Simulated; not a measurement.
Potential energy curve for B2, triplet.

Levels of theory: ROHF/def2-SVP; ROMP2 = MP2 on ROHF/def2-SVP, frozen core; ROCCSD = CCSD on ROHF/def2-SVP, frozen core; ROCCSD(T) = CCSD(T) on ROHF/def2-SVP, frozen core; CASSCF(6,8)/def2-SVP; MRCISD+Q = FIC MRCISD+Q on CASSCF(6,8)/def2-SVP, frozen core run with an electronic-structure code; NEVPT2 = unnamed code with SC NEVPT2 on CASSCF(6,8)/def2-SVP, frozen core; NEVPT4(SD) = FIC NEVPT4(SD) on CASSCF(6,8)/def2-SVP, frozen core; UKS-PBE = unrestricted PBE/def2-SVP; FCI = unnamed code with full CI/def2-SVP, frozen core.

All curves are set to zero at 1.61 Å and compared with full CI in the same basis at 1.61, 1.64, 1.71, 1.78, 1.86 Å.

Task: Which method stays most parallel to full CI over these points, and which least?

Result: NEVPT4(SD) has the smallest spread and ROCCSD(T) the largest. In order (mEh): NEVPT4(SD) 0.01, MRCISD+Q 0.05, NEVPT2 0.83, UKS-PBE 1.68, CASSCF(6,8) 1.73, ROHF 17.44, ROMP2 20.79, ROCCSD 21.51, ROCCSD(T) 21.67.

Errors against full CI at some of the points (mEh):

```json
[
 {"method": "NEVPT4(SD)", "1.86 Å": "0.0"},
 {"method": "MRCISD+Q", "1.86 Å": "0.1"},
 {"method": "NEVPT2", "1.86 Å": "-0.8"},
 {"method": "UKS-PBE", "1.86 Å": "1.7"},
 {"method": "CASSCF(6,8)", "1.86 Å": "-1.7"},
 {"method": "ROHF", "1.86 Å": "-17.4"},
 {"method": "ROMP2", "1.86 Å": "-20.8"},
 {"method": "ROCCSD", "1.86 Å": "-21.5"},
 {"method": "ROCCSD(T)", "1.86 Å": "-21.7"}
]
```

The scan ran from 1.21 to 6.49 Å; beyond the distances shown full CI changes its symmetry label. The T1 diagnostic of CCSD on the restricted reference of ROMP2, ROCCSD, ROCCSD(T) exceeds 0.045 at 1.53 to 1.86 Å. At the minimum ROCCSD, ROCCSD(T) lies far from FCI: another state is possible. The unrestricted determinant behind UKS-PBE is spin-contaminated at 1.21 to 1.86 Å (<S²> up to 2.9, against 2.00 for a pure triplet). Also computed but left out beside FCI, since their determinant holds another spin at the minimum (<S²> over 0.7 above the pure value): UHF, UMP2, UCCSD, UCCSD(T), UKS-PBE0, UKS-CAM-B3LYP, UHF/LANL2DZ.
